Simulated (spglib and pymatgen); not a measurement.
Space group Cmc2₁ (No. 36); a = 4.391 Å, b = 26.566 Å, c = 7.340 Å, α = 90.00°, β = 90.00°, γ = 90.00°

```csv
atom,site,symmetry,x,y,z
Ho,4a,m..,0.0000,0.1726,0.2446
Ho,4a,m..,0.0000,0.4759,0.2638
Sn,4a,m..,0.0000,0.1194,0.7690
Sn,4a,m..,0.0000,0.2953,0.4503
Sn,4a,m..,0.0000,0.5964,0.3859
Sn,4a,m..,0.0000,0.0476,0.1023
Sn,4a,m..,0.0000,0.2905,0.0220
Rh,4a,m..,0.0000,0.0502,0.4812
Rh,4a,m..,0.0000,0.2234,0.7348
Rh,4a,m..,0.0000,0.6060,0.0181
```

Question: List the strongest reflections for Cu Kα radiation (λ = 1.54184 Å).

Answer: Simulated powder pattern, Cu Kα, λ = 1.54184 Å (kinematic, ideal powder, no thermal factors, no anomalous dispersion; the 30 strongest lines at most, above 1 %, up to 2θ = 90°):

```tsv
2θ (°)	d (Å)	I/Imax (%)	hkl
31.67	2.826	10.0	(062)
31.96	2.800	8.4	(112)
33.39	2.684	100	(132)
33.51	2.674	74	(171)
35.95	2.498	26	(0 10 1)
36.49	2.462	4.6	(082)
36.68	2.450	21	(190)
39.24	2.296	19	(043)
39.86	2.262	7.7	(172)
40.76	2.214	5.0	(0 12 0)
41.11	2.196	43	(200)
42.73	2.116	5.7	(1 11 0)
43.56	2.078	13	(133)+(221)
44.46	2.038	14	(192)
49.68	1.835	6.5	(004)
50.73	1.800	7.0	(0 10 3)
52.80	1.734	4.8	(262)
55.23	1.663	4.8	(134)
55.74	1.649	15	(2 10 1)
58.13	1.587	12	(243)
62.92	1.477	18	(1 13 3)
63.15	1.472	10	(1 17 0)
66.39	1.408	5.3	(204)
67.26	1.392	6.0	(2 10 3)
70.01	1.344	11	(332)
70.08	1.343	9.6	(371)+(085)
72.28	1.307	5.9	(175)+(0 20 1)
76.23	1.249	6.4	(0 20 2)
88.08	1.109	3.8	(2 10 5)
89.21	1.098	4.7	(400)
```

Structure: Materials Project mp-1188971, relaxed with DFT. (spglib and pymatgen; tolerance 0.01 Å.)
